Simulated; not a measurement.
Job for the program: U-CCSD(T)/def2-TZVPP on NiH+, 2S+1 = 3, a spin state set in the input, which need not be the lowest, a point of a bond scan (R = 1.479 Å). Charge +1.

Input for the program:
```yaml
crystal:
  periodic: [false, false, false]
  atoms:
    - {symbol: Ni, position_ang: [0.00000000, 0.00000000, 0.00000000]}
    - {symbol: H, position_ang: [0.00000000, 0.00000000, 1.47897700]}
basis:
  gaussian:
    orbitals: def2-TZVPP
total_charge: 1
magnetization: {spin_polarized: true, initial_magnetization: 2}
correlation: {method: ccsd_t, electrons: valence}
output: {orbitals: {seedname: ./end}}
```

Program output:

```
WARN dft: RAYON_NUM_THREADS=2 ignored (pool sized by the plan → 2); use --threads N
Functional definition: HF
integrals: 0.08 GiB planned
526 factors; integrals over basis functions are off by at most 1.4e-3 eV
mean field: 0.15 GiB planned
mean field evaluation 1: about -40991.4990 eV, gradient 1.0e2 eV
mean field evaluation 2: about -40991.5008 eV, gradient 1.0e2 eV
mean field evaluation 4: about -41009.3574 eV, gradient 7.1e0 eV
mean field evaluation 8: about -41010.0009 eV, gradient 2.9e0 eV
mean field evaluation 16: about -41011.2038 eV, gradient 3.4e-2 eV
mean field evaluation 32: about -41006.8829 eV, gradient 6.2e0 eV
mean field evaluation 64: about -41005.4693 eV, gradient 3.1e1 eV
mean field evaluation 96: about -41010.4682 eV, gradient 1.4e0 eV
mean field evaluation 128: about -41011.0777 eV, gradient 4.0e-1 eV
mean field evaluation 160: about -41011.1999 eV, gradient 1.4e0 eV
mean field evaluation 192: about -41010.3469 eV, gradient 2.3e-1 eV
mean field evaluation 224: about -41011.2038 eV, gradient 6.4e-4 eV
mean field evaluation 256: about -41006.8268 eV, gradient 4.8e0 eV
mean field evaluation 288: about -41003.0785 eV, gradient 3.5e1 eV
mean field evaluation 320: about -41009.2487 eV, gradient 1.1e0 eV
mean field evaluation 352: about -41010.9097 eV, gradient 2.1e-4 eV
mean field evaluation 384: about -41010.4536 eV, gradient 1.7e0 eV
mean field evaluation 416: about -41011.1527 eV, gradient 9.9e-1 eV
mean field evaluation 448: about -41004.9847 eV, gradient 2.1e-1 eV
mean field evaluation 480: about -41010.5338 eV, gradient 1.4e0 eV
mean field evaluation 512: about -41003.4408 eV, gradient 2.1e0 eV
mean field evaluation 544: about -41002.8356 eV, gradient 5.9e0 eV
mean field evaluation 576: about -41002.9259 eV, gradient 3.4e-1 eV
mean field evaluation 608: about -41006.3688 eV, gradient 1.0e0 eV
mean field evaluation 640: about -41010.3475 eV, gradient 1.5e-3 eV
mean field evaluation 672: about -41011.2038 eV, gradient 2.3e-4 eV
mean field evaluation 704: about -41006.0319 eV, gradient 1.2e-2 eV
mean field evaluation 736: about -41009.0294 eV, gradient 3.8e0 eV
mean field evaluation 768: about -41007.6693 eV, gradient 7.8e0 eV
mean field evaluation 800: about -41006.8159 eV, gradient 2.9e-3 eV
mean field evaluation 832: about -41006.2726 eV, gradient 4.5e0 eV
mean field evaluation 864: about -41010.3475 eV, gradient 1.2e-3 eV
mean field evaluation 896: about -41010.8945 eV, gradient 3.5e-1 eV
mean field evaluation 928: about -41011.2038 eV, gradient 2.5e-4 eV
mean field evaluation 960: about -41008.4779 eV, gradient 8.6e0 eV
mean field evaluation 992: about -41005.9488 eV, gradient 2.2e-2 eV
mean field evaluation 1024: about -41007.0425 eV, gradient 6.3e0 eV
mean field evaluation 1056: about -41008.9659 eV, gradient 5.4e-2 eV
mean field -41011.20377395 eV, -1507.1339403005 hartree, gradient 1.4e-6 eV, S^2 2.055233; 16 other end points of the search recorded, 0 dependent functions left out
determinant -41011.20377395 eV, -1507.1339403005 hartree, with singles and doubles -41028.41115793 eV, -1507.7662999981 hartree
determinant -41010.90974791 eV, -1507.1231350426 hartree, with singles and doubles -41027.86550991 eV, -1507.7462478030 hartree
determinant -41010.34749839 eV, -1507.1024727538 hartree, with singles and doubles -41027.31163296 eV, -1507.7258932006 hartree
determinant -41010.33244569 eV, -1507.1019195772 hartree, with singles and doubles -41027.27055976 eV, -1507.7243837882 hartree
determinant -41008.96271964 eV, -1507.0515830736 hartree, with singles and doubles -41026.25089718 eV, -1507.6869118797 hartree
determinant -41011.20377395 eV, -1507.1339403005 hartree, with singles and doubles -41028.54573437 eV, -1507.7712455910 hartree
determinant -41010.90974791 eV, -1507.1231350426 hartree, with singles and doubles -41028.09109078 eV, -1507.7545377471 hartree
5 core orbitals not correlated
reference -41011.20377395 eV, -1507.1339403005 hartree; 10, 8 occupied and 63, 65 virtual orbitals, 526 factors
second order -17.79033502 eV of doubles, -0.00000000 eV of singles
coupled cluster: 0.32 GiB planned
cycle   1  -17.34196404 eV  change   -3.6e-6 eV  update   2.8e-6
perturbative correction -0.40461757 eV, -0.0148694216 hartree
Total energy: -41028.95035557 eV, -1507.7861151459 hartree
```

The run converged.

Cost: around 70 core-seconds (rough).
